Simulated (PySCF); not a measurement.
A structure optimised at PBE0-D3(BJ)/def2-SVP, used in a PySCF frequency run:

```
C
H 1 1.1076
O 1 1.4328 2 110.23
C 1 1.5099 2 110.59 3 125.66
H 4 1.0995 1 110.32 2 -61.80
H 4 1.1000 5 109.02 1 -120.60
H 4 1.1006 5 108.33 6 -118.09
C 1 1.5477 2 109.51 3 -107.73
O 8 1.1920 1 129.73 2 -67.51
Si 3 1.6948 1 99.50 2 -113.23
H 10 1.4922 3 114.27 1 -118.38
H 10 1.4923 11 109.30 3 129.68
```

Write its SMILES and formula.

C[C@H]1O[SiH2]C1=O, C3H6O2Si

What are its rotational constants (standard atomic weights)?

3.8988, 2.9993, 1.8750 GHz
